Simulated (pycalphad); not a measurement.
An equivalent pycalphad script:

```python
from pycalphad import Database, equilibrium, calculate, variables as v
import numpy as np
db = Database('COST507.tdb')
comps = ['AL', 'ZN', 'SN', 'VA']
phases = ['BCT_A5', 'FCC_A1', 'HCP_ZN', 'LIQUID']
eq = equilibrium(db, comps, phases, {v.X('ZN'): 0.0033, v.X('SN'): 0.054, v.T: np.arange(1100, 349, -20), v.P: 101325, v.N: 1}, output=['HM', 'SM'])
```

Computed with pycalphad from the COST 507 light-alloy database (1999), at 1 atm. The database dates from 1999; later assessments differ in places, in temperatures and in the compounds included. Amounts are mole fractions of atoms.

Results at three of the temperatures:

```
T = 960.00 K, P = 101325 Pa, N = 1 mol of atoms
G = -42425 J/mol, H = 30597 J/mol, S = 76.06 J/(mol K)  (SER reference)
chemical potentials (J/mol): Al -40149, Zn -95039, Sn -78939
phase             fraction      x(Al)      x(Zn)      x(Sn)
LIQUID              1.0000     0.9427     0.0033     0.0540
```

```
T = 800.00 K, P = 101325 Pa, N = 1 mol of atoms
G = -31674 J/mol, H = 14906 J/mol, S = 58.22 J/(mol K)  (SER reference)
chemical potentials (J/mol): Al -30202, Zn -68368, Sn -55135
phase             fraction      x(Al)      x(Zn)      x(Sn)
FCC_A1              0.9197     0.9957     0.0028     0.0015
LIQUID              0.0803     0.3358     0.0095     0.6547
```

```
T = 460.00 K, P = 101325 Pa, N = 1 mol of atoms
G = -14599 J/mol, H = 4204 J/mol, S = 40.88 J/(mol K)  (SER reference)
chemical potentials (J/mol): Al -13974, Zn -29196, Sn -24615
phase             fraction      x(Al)      x(Zn)      x(Sn)
FCC_A1              0.9457     0.9965     0.0035    1.3e-05
BCT_A5              0.0543     0.0058   0.000515     0.9937
```

Changes of the phase set, refined by bisection:

```json
[
 {"T (K)": "903.5", "phases above": "liquid", "phases below": "fcc + liquid"},
 {"T (K)": "500.2", "phases above": "fcc + liquid", "phases below": "bct (Sn) + fcc + liquid"},
 {"T (K)": "499.9", "phases above": "bct (Sn) + fcc + liquid", "phases below": "bct (Sn) + fcc"}
]
```

FCC_A1 is fcc; BCT_A5 is bct (Sn).
